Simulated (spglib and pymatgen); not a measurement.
```cif
data_Ba4Co4Lu8O20
_chemical_formula_sum 'Ba4 Lu8 Co4 O20'
_space_group_name_H-M_alt 'Pnma'
_space_group_IT_number 62
_space_group_name_Hall '-P 2ac 2n'
_cell_length_a 12.16111
_cell_length_b 5.67057
_cell_length_c 7.00706
_cell_angle_alpha 90.000
_cell_angle_beta 90.000
_cell_angle_gamma 90.000
loop_
_space_group_symop_operation_xyz
  'x, y, z'
  '-x, -y, -z'
  '-x+1/2, -y, z+1/2'
  'x+1/2, y, -z+1/2'
  'x+1/2, -y+1/2, -z+1/2'
  '-x+1/2, y+1/2, z+1/2'
  '-x, y+1/2, -z'
  'x, -y+1/2, z'
loop_
_atom_site_label
_atom_site_type_symbol
_atom_site_symmetry_multiplicity
_atom_site_Wyckoff_symbol
_atom_site_fract_x
_atom_site_fract_y
_atom_site_fract_z
_atom_site_occupancy
Ba1 Ba 4 c 0.10105 0.25000 0.58047 1
Lu1 Lu 4 c 0.42565 0.25000 0.40238 1
Lu2 Lu 4 c 0.20848 0.25000 0.12051 1
Co1 Co 4 c 0.15217 0.75000 0.30857 1
O1 O 4 c 0.39611 0.25000 0.08191 1
O2 O 8 d 0.27524 0.00139 0.36506 1
O3 O 8 d 0.06586 0.50061 0.16322 1
```

Task: How many optical modes are there at Γ, of which symmetry, and which show in IR and Raman spectra?

Result: Point group mmm, 36 atoms in the primitive cell, 108 modes. Γ = 16Ag + 11B1g + 16B2g + 11B3g + 11Au + 16B1u + 11B2u + 16B3u. Acoustic: B1u + B2u + B3u. IR active: 15B1u + 10B2u + 15B3u. Raman active: 16Ag + 11B1g + 16B2g + 11B3g. Silent: 11Au. (Labels as in phonopy's character tables, standard setting.)

Structure: Materials Project mp-17736, relaxed with DFT. Worked out with spglib and pymatgen to 0.01 Å.
